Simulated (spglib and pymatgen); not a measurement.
Space group P-62m (No. 189); a = b = 6.0719 Å, c = 2.8154 Å, α = β = 90.00°, γ = 120.00°

```csv
atom,site,symmetry,x,y,z
Si,2c,-6..,0.3333,0.6667,0.0000
Ni,3f,m2m,0.0000,0.2451,0.0000
Ni,3g,m2m,0.3896,0.3896,0.5000
B,1b,-62m,0.0000,0.0000,0.5000
```

Problem. Describe the stacking of atomic layers parallel to (101) and the surface mesh of an ideal cut.

Solution. Surface mesh 6.072 Å × 6.693 Å, angle 117.0°, area 36.22 Å². The stacking repeats (up to a lateral shift) every 2.482 Å. Layers (atoms within 0.1 Å grouped), per mesh:

```csv
layer,height (Å),atoms,gap to next (Å)
1,0.00,Si,0.22
2,0.22,Ni,0.33
3,0.55,Ni,0.27
4,0.83,Ni,0.27
5,1.10,Ni,0.33
6,1.44,Ni,0.22
7,1.65,Si,0.41
8,2.07,B Ni,0.41
```

Structure: Materials Project mp-4720, relaxed with DFT. Worked out with spglib and pymatgen to 0.01 Å.
